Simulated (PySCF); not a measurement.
Gas-phase reaction: Ga(OH)3 + O2 → GaOH + 2 HO2

Method: PySCF energies plus ideal-gas RRHO corrections (1 bar). † marks an energy on the PBE0/def2-TZVP geometry and frequencies; other levels use their own. MP2 freezes the core. Open shells (unrestricted): O2 (multiplicity 3), HO2 (multiplicity 2); the rest are closed-shell singlets. B3LYP is the form with VWN-RPA correlation. Ga: all electrons, no relativistic terms. Ga(OH)3, GaOH: computed as isolated molecules; such fragments, hydroxides, amides, oligomers or adducts are transient or little studied in the gas. MP2 isn't extrapolated to the basis-set limit; its ΔH°(298 K) is 710.6 kJ in def2-SVP and 716.1 kJ in def2-TZVPP. The harmonic model lacks anharmonicity and excited electronic states, which grow with temperature; levels with a mode under 35 cm⁻¹ are left out.

| level | ΔE electronic, kJ | ΔH°(298 K), kJ | ΔS°(298 K), J/K | ΔG°(2000 K), kJ |
|---|---|---|---|---|
| B3LYP/def2-TZVP† | 564 | 555 | 183 | 229 |
| BLYP/def2-TZVP† | 534 | 525 | 183 | 199 |
| MP2/def2-SVP† | 719 | 711 | 183 | 384 |
| PBE/def2-TZVP† | 562 | 553 | 183 | 227 |
| PBE0/def2-QZVP† | 591 | 582 | 183 | 256 |
| PBE0/def2-TZVP | 590 | 581 | 183 | 255 |
| ωB97M-V/def2-TZVP† | 595 | 586 | 183 | 260 |
ΔH° is lowest at BLYP/def2-TZVP† and highest at MP2/def2-SVP†. No reference value is set beside these.
